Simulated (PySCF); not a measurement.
Series CXY, Y = H, computed as singlets and as triplets. All species are isolated molecules in the gas phase. One relaxed conformer stands for each flexible species; it need not be the lowest. Strings in code marks are SMILES.

The highest occupied spin orbital from two functionals at the same geometries (PBE0-D3(BJ)/def2-TZVP), both in PySCF: PBE-D3(BJ)/def2-TZVP and PBE0-D3(BJ)/def2-TZVP. 

```json
[
 {"species": "X = methyl, multiplicity 3 (`[CH]C` (lower triplet))", "PBE-D3(BJ)/def2-TZVP (eV)": "-4.66", "PBE0-D3(BJ)/def2-TZVP (eV)": "-6.10"},
 {"species": "X = fluoro, multiplicity 3 (`F[CH]` (excited triplet))", "PBE-D3(BJ)/def2-TZVP (eV)": "-4.80", "PBE0-D3(BJ)/def2-TZVP (eV)": "-6.46"},
 {"species": "X = chloro, multiplicity 3 (`Cl[CH]` (triplet; the order of the spin states depends on the level))", "PBE-D3(BJ)/def2-TZVP (eV)": "-4.93", "PBE0-D3(BJ)/def2-TZVP (eV)": "-6.41"},
 {"species": "X = amino, multiplicity 3 (`N[CH]` (excited triplet))", "PBE-D3(BJ)/def2-TZVP (eV)": "-4.23", "PBE0-D3(BJ)/def2-TZVP (eV)": "-5.72"},
 {"species": "X = formyl, multiplicity 3 (`[CH]C=O` (triplet; the order of the spin states depends on the level; H–C–C–O torsion 0°))", "PBE-D3(BJ)/def2-TZVP (eV)": "-6.30", "PBE0-D3(BJ)/def2-TZVP (eV)": "-7.93"},
 {"species": "X = isocyano, multiplicity 3 (`[C-]#[N+][CH]` (lower triplet))", "PBE-D3(BJ)/def2-TZVP (eV)": "-5.95", "PBE0-D3(BJ)/def2-TZVP (eV)": "-7.17"}
]
```

Over these rows, drawn at random from the members with no instability flagged (it was tested for open shells, ions and some series alone), PBE minus PBE0-D3(BJ): mean +1.49 eV, from +1.23 eV to +1.66 eV.
